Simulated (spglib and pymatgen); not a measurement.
Space group Imm2 (No. 44); a = 4.922 Å, b = 5.448 Å, c = 7.257 Å, α = β = γ = 90.00°

```csv
atom,site,symmetry,x,y,z
Nd,2a,mm2,0.0000,0.0000,0.0028
Cu,4c,.m.,0.2494,0.5000,0.1157
Cu,2b,mm2,0.5000,0.0000,0.2794
Pd,4d,m..,0.0000,0.2468,0.3682
```

Question: Describe the stacking of atomic layers parallel to (001) and the surface mesh of an ideal cut.

Answer: Surface mesh 4.922 Å × 5.448 Å, angle 90.0°, area 26.82 Å². The stacking repeats (up to a lateral shift) every 3.628 Å. Layers (atoms within 0.1 Å grouped), per mesh:

| layer | height (Å) | atoms | gap to next (Å) |
|---|---|---|---|
| 1 | 0.00 | Cu | 0.64 |
| 2 | 0.64 | Pd2 | 0.98 |
| 3 | 1.62 | Nd | 0.82 |
| 4 | 2.44 | Cu2 | 1.19 |

Structure: Materials Project mp-1220182, relaxed with DFT. Worked out with spglib and pymatgen to 0.01 Å.
